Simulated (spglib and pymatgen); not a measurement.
**Er$_{2}$WO$_{6}$ structure problem**

Space group P2₁2₁2₁ (No. 19); a = 5.169 Å, b = 8.983 Å, c = 9.809 Å, α = β = γ = 90.00°

```json
[
 {"atom": "Er", "site": "4a", "symmetry": "1", "x": "0.0167", "y": "0.3965", "z": "0.0337"},
 {"atom": "Er", "site": "4a", "symmetry": "1", "x": "0.0397", "y": "0.2807", "z": "0.6274"},
 {"atom": "W", "site": "4a", "symmetry": "1", "x": "0.0380", "y": "0.0049", "z": "0.1535"},
 {"atom": "O", "site": "4a", "symmetry": "1", "x": "0.2530", "y": "0.0898", "z": "0.5047"},
 {"atom": "O", "site": "4a", "symmetry": "1", "x": "0.2344", "y": "0.3851", "z": "0.4317"},
 {"atom": "O", "site": "4a", "symmetry": "1", "x": "0.9123", "y": "0.1574", "z": "0.0309"},
 {"atom": "O", "site": "4a", "symmetry": "1", "x": "0.3050", "y": "0.1415", "z": "0.7649"},
 {"atom": "O", "site": "4a", "symmetry": "1", "x": "0.1773", "y": "0.5460", "z": "0.2000"},
 {"atom": "O", "site": "4a", "symmetry": "1", "x": "0.3213", "y": "0.1378", "z": "0.1813"}
]
```

Primitive lattice vectors (Å):
```
5.1690  0.0000  0.0000
0.0000  8.9829  0.0000
0.0000  0.0000  9.8093
```

Question: Compute the reciprocal basis b1, b2, b3 (a_i·b_j = 2π δ_ij).

Answer: rows in 1/Å:
```
1.2156  0.0000  0.0000
0.0000  0.6995  0.0000
0.0000  0.0000  0.6405
```

Zone volume 0.5446 Å⁻³.

Question: Reduce the Γ-centred 10×6×6 Monkhorst–Pack mesh by symmetry and time reversal: how many points are left?

Answer: 96 of 360.

Structure: Materials Project mp-17426, relaxed with DFT. By spglib and pymatgen, symprec 0.01 Å.
